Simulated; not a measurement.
Excitons in CS2NF5 (P-1).

```yaml
crystal:
  lattice:
    - [4.85100, 0.00000, 0.00000]
    - [-0.24300, 7.40301, 0.00000]
    - [-0.09292, -1.03664, 7.87754]
  atoms:
    - { symbol: C, position: [0.37047, 0.51128, 0.77897] }
    - { symbol: C, position: [0.62953, 0.48872, 0.22103] }
    - { symbol: S, position: [0.50691, 0.67431, 0.70301] }
    - { symbol: S, position: [0.49309, 0.32569, 0.29699] }
    - { symbol: S, position: [0.11232, 0.19129, 0.77281] }
    - { symbol: S, position: [0.88768, 0.80871, 0.22719] }
    - { symbol: N, position: [0.26953, 0.39141, 0.85455] }
    - { symbol: N, position: [0.73047, 0.60859, 0.14545] }
    - { symbol: F, position: [0.94989, 0.28249, 0.62773] }
    - { symbol: F, position: [0.05011, 0.71751, 0.37227] }
    - { symbol: F, position: [0.26613, 0.09080, 0.91179] }
    - { symbol: F, position: [0.73387, 0.90920, 0.08821] }
    - { symbol: F, position: [0.96052, 0.99957, 0.70123] }
    - { symbol: F, position: [0.03948, 0.00043, 0.29877] }
    - { symbol: F, position: [0.86024, 0.23196, 0.89906] }
    - { symbol: F, position: [0.13976, 0.76804, 0.10094] }
    - { symbol: F, position: [0.35822, 0.14010, 0.64101] }
    - { symbol: F, position: [0.64178, 0.85990, 0.35899] }
```

Geometry: measured cell, ions relaxed with PBE. The runs that relaxed it are not among those shown.

A Bethe-Salpeter run (PBE orbitals; 4×2×2 mesh, bands v24 to c10, scissors 3.736 eV, screening to 150 eV, broadening 0.15 eV) has a direct gap of 6.67 eV among its transition levels and RPA ε∞ of 1.89, 1.95 and 2.80.

Predict the lowest singlet and triplet excitons.

The lowest singlet lies at 3.367 eV, 3.298 eV below the direct gap of 6.666 eV; it is dark (under 2 % of the strongest listed), and the first strong state is at 4.443 eV. The lowest triplet lies 387 meV below the lowest singlet, which need not be its partner. Averaged over the axes and within the window, the tallest peak of ε₂ lies at 8.7 eV without the electron-hole interaction and at 8.3 eV with it (not always the same feature), and its height goes from 5.1 to 1.8; the share of the area under ε₂ that lies below the direct gap goes from 3 % (broadening alone) to 14 %. One cell of this mesh carries a screened Coulomb term of about 1.15 eV (Madelung constant of a cube times e² over ε∞ and the supercell's size, a rough estimate for this lattice), and the binding is 2.9 times that, so the term does not set it; only a second mesh can show it settled.

Limits: static screening, a rigid shift from a G0W0 run not at the basis limit; coarse k mesh.

Cost of the run (G0W0 and BSE, PBE, CS2NF5, 18 atoms, k-mesh 4×2×2, cutoff 420 eV, 459 empty bands, screening cutoff 150 eV, plasmon pole): 38 s of wall time on 1 × NVIDIA H100 80GB HBM3 (shared by up to 6 runs) with 2 threads of AMD EPYC 7R13 (Zen 3), shared host.

[Paths, hosts, dates, memory and timing lines, banners, echoed tables and standing remarks are left out of the program output.]

[Logs are printed without paths, hosts, clocks, repeated set-up lines and the standing remarks that a program may print on its own settings, such as how far it seeks lower states.]

[Runs of the session that timed out or met a known fault of the program may be left out.]

[Cells called generated may have been cut or substituted from an entry of the Crystallography Open Database or the Materials Project.]

[Hosts, paths, dates, database ids (printed as entryN), source tags and the programs' standing remarks are cut or masked in the printed files.]
